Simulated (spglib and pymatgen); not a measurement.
**DyI₃ structure problem**

DyI₃: hexagonal, a = 11.0220 Å, b = 11.0220 Å, c = 3.9932 Å, α = 90.00°, β = 90.00°, γ = 120.00°.

Problem. Give the spacings of the planes (2 -1 1) and (2 1 -2) and the angle between them.

Solution. d(2 -1 1) = 3.234 Å, d(2 1 -2) = 1.747 Å, angle between normals 121.5°; both lie in the zone [164].

Problem. Compute d for (223) and (122) and their interplanar angle.

Solution. d(223) = 1.199 Å, d(122) = 1.747 Å, angle between normals 5.9°; both lie in the zone [-2 -1 2].

Problem. Give the spacings of the planes (-2 2 1) and (312) and the angle between them.

Solution. d(-2 2 1) = 3.063 Å, d(312) = 1.594 Å, angle between normals 59.7°; both lie in the zone [3 7 -8].

Structure: Materials Project mp-865005, relaxed with DFT. Worked out with spglib and pymatgen to 0.01 Å.
